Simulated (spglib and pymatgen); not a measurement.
**Er3BeCrS7: one structure**

A powder of Er$_{3}$BeCrS$_{7}$ is hexagonal.

Simulated powder pattern, Co Kα, λ = 1.79026 Å (kinematic, ideal powder, no thermal factors, no anomalous dispersion; the 18 strongest lines at most, above 1 %, up to 2θ = 90°):

| 2θ (°) | I/Imax (%) |
|---|---|
| 21.36 | 90 |
| 27.81 | 58 |
| 30.56 | 100 |
| 33.27 | 86 |
| 35.02 | 27 |
| 37.74 | 23 |
| 41.52 | 29 |
| 41.93 | 63 |
| 43.51 | 41 |
| 45.93 | 21 |
| 49.08 | 71 |
| 49.44 | 60 |
| 59.03 | 19 |
| 59.35 | 29 |
| 59.46 | 24 |
| 60.07 | 19 |
| 62.42 | 34 |
| 73.25 | 20 |

Q: Assign Miller indices and find the cell.

A: Centring P, a = b = 9.5519 Å, c = 5.9504 Å, α = β = 90.00°, γ = 120.00°. Lines: 21.36° (1 0 -1 1), 27.81° (1 1 -2 1), 30.56° (2 0 -2 1), 33.27° (2 1 -3 0)+(1 2 -3 0), 35.02° (0002), 37.74° (1 2 -3 1)+(2 1 -3 1), 41.52° (1 1 -2 2), 41.93° (3 0 -3 1), 43.51° (2 0 -2 2), 45.93° (3 1 -4 0)+(1 3 -4 0), 49.08° (2 1 -3 2)+(1 2 -3 2), 49.44° (1 3 -4 1)+(3 1 -4 1), 59.03° (1 3 -4 2)+(3 1 -4 2), 59.35° (2 3 -5 1)+(3 2 -5 1), 59.46° (1 4 -5 0)+(4 1 -5 0), 60.07° (2 0 -2 3), 62.42° (4 1 -5 1)+(1 4 -5 1), 73.25° (1 3 -4 3)+(3 1 -4 3). The structure behind the pattern has space group P6₃ (No. 173); the lines alone need not fix it.

Coordinates from mp-1192242 of the Materials Project (computed, not measured). Analysis: spglib and pymatgen, 0.01 Å.
